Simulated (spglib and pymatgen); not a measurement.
```
ZnSeO4
1.0
    9.06350     0.00000     0.00000
    0.00000     6.71517     0.00000
    0.00000     0.00000     4.91555
Zn Se O
4 4 16
Cartesian
  0.00000   0.00000   0.00000
  4.53175   0.00000   2.45778
  4.53175   3.35759   2.45778
  0.00000   3.35759   0.00000
  7.42364   1.67879   2.31463
  1.63986   5.03638   2.60092
  6.17161   5.03638   4.77241
  2.89189   1.67879   0.14314
  7.93056   0.29184   1.59672
  1.13294   6.42333   3.31883
  5.66469   6.42333   4.05449
  3.39881   0.29184   0.86106
  3.39881   3.06574   0.86106
  5.66469   3.64943   4.05449
  1.13294   3.64943   3.31883
  7.93056   3.06574   1.59672
  7.93972   1.67879   3.89371
  1.12378   5.03638   1.02184
  5.65553   5.03638   1.43593
  3.40797   1.67879   3.47962
  7.84337   5.03638   4.58955
  1.22013   1.67879   0.32600
  5.75188   1.67879   2.13178
  3.31162   5.03638   2.78377
```

**Question.** Give the reciprocal lattice vectors (with 2π) and the volume of the Brillouin zone.

**Answer.** rows in 1/Å:
```
0.6932  0.0000  0.0000
0.0000  0.9357  0.0000
0.0000  0.0000  1.2782
```

Zone volume 0.8291 Å⁻³.

**Question.** How many irreducible k-points remain of a Γ-centred 5×7×9 mesh, with time reversal?

**Answer.** 60 of 315.

Coordinates from mp-778924 of the Materials Project (computed, not measured). Analysis: spglib and pymatgen, 0.01 Å.
